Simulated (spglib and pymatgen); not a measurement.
```yaml
crystal:
  lattice:
    - [0.00000, 6.19565, 6.19565]
    - [6.19565, 0.00000, 6.19565]
    - [6.19565, 6.19565, 0.00000]
  atoms:
    - { symbol: Lu, position: [0.70370, 0.70370, 0.29630] }
    - { symbol: Lu, position: [0.29630, 0.29630, 0.70370] }
    - { symbol: Lu, position: [0.29630, 0.70370, 0.70370] }
    - { symbol: Lu, position: [0.70370, 0.29630, 0.29630] }
    - { symbol: Lu, position: [0.70370, 0.29630, 0.70370] }
    - { symbol: Lu, position: [0.29630, 0.70370, 0.29630] }
    - { symbol: Zn, position: [0.00000, 0.00000, 0.00000] }
    - { symbol: Zn, position: [0.00000, 0.00000, 0.50000] }
    - { symbol: Zn, position: [0.50000, 0.50000, 0.00000] }
    - { symbol: Zn, position: [0.50000, 0.00000, 0.00000] }
    - { symbol: Zn, position: [0.00000, 0.50000, 0.50000] }
    - { symbol: Zn, position: [0.00000, 0.50000, 0.00000] }
    - { symbol: Zn, position: [0.50000, 0.00000, 0.50000] }
    - { symbol: Zn, position: [0.87761, 0.87761, 0.36717] }
    - { symbol: Zn, position: [0.12239, 0.12239, 0.63283] }
    - { symbol: Zn, position: [0.12239, 0.63283, 0.12239] }
    - { symbol: Zn, position: [0.87761, 0.36717, 0.87761] }
    - { symbol: Zn, position: [0.87761, 0.87761, 0.87761] }
    - { symbol: Zn, position: [0.12239, 0.12239, 0.12239] }
    - { symbol: Zn, position: [0.63283, 0.12239, 0.12239] }
    - { symbol: Zn, position: [0.36717, 0.87761, 0.87761] }
    - { symbol: Zn, position: [0.67065, 0.67065, 0.98805] }
    - { symbol: Zn, position: [0.32935, 0.32935, 0.01195] }
    - { symbol: Zn, position: [0.32935, 0.01195, 0.32935] }
    - { symbol: Zn, position: [0.67065, 0.98805, 0.67065] }
    - { symbol: Zn, position: [0.67065, 0.67065, 0.67065] }
    - { symbol: Zn, position: [0.32935, 0.32935, 0.32935] }
    - { symbol: Zn, position: [0.01195, 0.32935, 0.32935] }
    - { symbol: Zn, position: [0.98805, 0.67065, 0.67065] }
```

Problem. Convert this structure to an XYZ file.

Solution. 
```xyz
29
Lattice="0.0000 6.1956 6.1956 6.1956 0.0000 6.1956 6.1956 6.1956 0.0000" Properties=species:S:1:pos:R:3 pbc="T T T"
Lu     6.1956     6.1956     8.7198
Lu     6.1956     6.1956     3.6715
Lu     8.7198     6.1956     6.1956
Lu     3.6715     6.1956     6.1956
Lu     6.1956     8.7198     6.1956
Lu     6.1956     3.6715     6.1956
Zn     0.0000     0.0000     0.0000
Zn     3.0978     3.0978     0.0000
Zn     3.0978     3.0978     6.1956
Zn     0.0000     3.0978     3.0978
Zn     6.1956     3.0978     3.0978
Zn     3.0978     0.0000     3.0978
Zn     3.0978     6.1956     3.0978
Zn     7.7122     7.7122    10.8747
Zn     4.6791     4.6791     1.5166
Zn     4.6791     1.5166     4.6791
Zn     7.7122    10.8747     7.7122
Zn    10.8747    10.8747    10.8747
Zn     1.5166     1.5166     1.5166
Zn     1.5166     4.6791     4.6791
Zn    10.8747     7.7122     7.7122
Zn    10.2767    10.2767     8.3102
Zn     2.1146     2.1146     4.0811
Zn     2.1146     4.0811     2.1146
Zn    10.2767     8.3102    10.2767
Zn     8.3102     8.3102     8.3102
Zn     4.0811     4.0811     4.0811
Zn     4.0811     2.1146     2.1146
Zn     8.3102    10.2767    10.2767
```

Structure: Materials Project mp-1192910, relaxed with DFT. (spglib and pymatgen; tolerance 0.01 Å.)
